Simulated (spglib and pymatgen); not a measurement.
Sc6Te2Rh in P-62m

Space group P-62m (No. 189); a = b = 7.788 Å, c = 3.802 Å, α = β = 90.00°, γ = 120.00°

```tsv
atom	site	symmetry	x	y	z
Sc	3f	m2m	0.0000	0.2405	0.0000
Sc	3g	m2m	0.3912	0.3912	0.5000
Te	2c	-6..	0.3333	0.6667	0.0000
Rh	1b	-62m	0.0000	0.0000	0.5000
```

Q: Decompose the zone-centre vibrations into irreducible representations and say which are IR or Raman active.

A: Point group -6m2, 9 atoms in the primitive cell, 27 modes. Γ = 2A1' + 2A2' + 7E' + A1'' + 4A2'' + 2E''. Acoustic: E' + A2''. IR active: 6E' + 3A2''. Raman active: 2A1' + 6E' + 2E''. Silent: 2A2' + A1''. (Labels as in phonopy's character tables, standard setting.)

Q: Can this crystal be polar, piezoelectric or chiral, and how many independent tensor components has it?

A: 
| Quantity | Value |
|---|---|
| Point group | -6m2 |
| Centre of inversion | no |
| Chiral (Sohncke) group | no |
| Spontaneous polarisation | forbidden |
| Dielectric tensor | 2 independent; non-zero ε11, ε22, ε33 |
| Piezoelectric tensor | 1 independent; non-zero d11, d12, d26 |
| Elastic tensor | 5 independent; non-zero C11, C12, C13, C22, C23, C33, C44, C55, C66 |

(Cartesian frame: a along x, b in the xy plane; Voigt indices.)

Structure: Materials Project mp-31072, relaxed with DFT. Worked out with spglib and pymatgen to 0.01 Å.
